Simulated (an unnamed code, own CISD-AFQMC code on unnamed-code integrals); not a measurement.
H2NS, SMILES `N[S+]` (lower singlet) (charge 1, multiplicity 1). This singlet lies 0.64 eV below the relaxed triplet at the level composite: frozen-core CCSD(T) with HF/cc-pVQZ and the correlation energy extrapolated as X^-3 from cc-pVTZ and cc-pVQZ, plus phaseless AFQMC minus CCSD(T) in cc-pVTZ // B3LYP-D3(BJ)/def2-TZVP (unnamed code).

Z-matrix (Å, degrees):
```
N
H 1 1.0263
H 1 1.0263 2 115.49
S 1 1.5492 2 122.26 3 180.00
```
Charge +1, spin multiplicity 1.

Frozen-core energies in cc-pVDZ from the unnamed code at a geometry from B3LYP-D3(BJ)/def2-TZVP; the HF reference has <S^2> = 0.00 (restricted, and unstable towards unrestricted orbitals) and the T1 diagnostic is 0.018.

| level | energy (Ha) | difference from CCSDTQ (mHa) |
|---|---|---|
| HF | -452.80827 | 332.30 |
| MP2 | -453.10329 | 37.28 |
| CCSD | -453.12755 | 13.03 |
| CCSD(T) | -453.13889 | 1.68 |
| CCSDT | -453.13943 | 1.14 |
| CCSDT(Q) | -453.14070 | -0.13 |
| phaseless AFQMC, CISD trial (own CISD-AFQMC code on the unnamed code integrals; ±0.39 mHa) | -453.13958 | 1.00 |
| CCSDTQ | -453.14057 | 0.00 |
